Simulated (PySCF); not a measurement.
Gas-phase reaction: 6 H2SiO + H2 ⇌ 2 Si2H5 + 2 SiO(OH)2

Energies from PySCF, thermal terms from the rigid-rotor harmonic-oscillator model, ideal gas at 1 bar. † marks an energy on the PBE0/def2-TZVP geometry and frequencies; other levels use their own. 6-31G* has spherical d functions here. Open shells (unrestricted): Si2H5 (multiplicity 2); the rest are closed-shell singlets. B3LYP is the form with VWN-RPA correlation. H2SiO, Si2H5, SiO(OH)2: computed as isolated molecules; such fragments, hydroxides, amides, oligomers or adducts are transient or little studied in the gas. The harmonic model lacks anharmonicity and excited electronic states, which grow with temperature; levels with a mode under 35 cm⁻¹ are left out. Internal rotation in Si2H5, SiO(OH)2 is treated as a harmonic vibration of one conformer, which makes the entropy rough.

| level | ΔE electronic, kJ | ΔH°(298 K), kJ | ΔS°(298 K), J/K | ΔG°(1400 K), kJ |
|---|---|---|---|---|
| B3LYP/6-31G* | -545 | -497 | -371 | -10 |
| BLYP/def2-TZVP† | -468 | -416 | -373 | 75 |
| HF/def2-TZVP† | -751 | -699 | -373 | -208 |
| PBE/def2-SVP | -630 | -579 | -368 | -97 |
| PBE0/def2-QZVP† | -699 | -647 | -373 | -156 |
ΔH° is lowest at HF/def2-TZVP† and highest at BLYP/def2-TZVP†. No reference value is set beside these.
